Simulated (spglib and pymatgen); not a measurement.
**TaNi$_{3}$ structure problem**

TaNi3: monoclinic, a = 4.5005 Å, b = 5.0775 Å, c = 8.5642 Å, α = 90.00°, β = 100.88°, γ = 90.00°.

### Question
Compute d for (3 -2 3) and (013) and their interplanar angle.

### Answer
d(3 -2 3) = 1.095 Å, d(013) = 2.454 Å, angle between normals 75.2°; both lie in the zone [-3 -3 1].

### Question
Give the spacings of the planes (321) and (1 -1 0) and the angle between them.

### Answer
d(321) = 1.230 Å, d(1 -1 0) = 3.334 Å, angle between normals 70.6°; both lie in the zone [1 1 -5].

### Question
Compute d for (023) and (111) and their interplanar angle.

### Answer
d(023) = 1.882 Å, d(111) = 2.958 Å, angle between normals 41.2°; both lie in the zone [-1 3 -2].

Structure: Materials Project mp-569776, relaxed with DFT. (spglib and pymatgen; tolerance 0.01 Å.)
